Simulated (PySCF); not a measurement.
HfOCl2, SMILES [O]=[Hf]([Cl])[Cl], multiplicity 1.

Geometry optimised at B3LYP-D3(BJ)/def2-SVP. The spin state was assumed, not searched. The def2 effective core potentials stand for the cores of Hf; spin–orbit coupling is left out.

Level of theory: B3LYP-D3(BJ)/def2-SVP (PySCF).

Frequencies are harmonic and unscaled.

Computed vibrational spectrum:
```csv
mode,ν (cm⁻¹),IR (km/mol),moving atoms (share of kinetic energy)
1,69,24.1,"Cl 65 %, Hf 22 %, O 13 %"
2,119,16.6,"Cl 43 %, O 42 %, Hf 15 %"
3,193,6.4,"O 77 %, Cl 19 %"
4,362,23.8,"Cl 90 %, Hf 10 %"
5,380,84.7,"Cl 72 %, Hf 26 %"
6,939,151.6,"O 92 %, Hf 8 %"
```
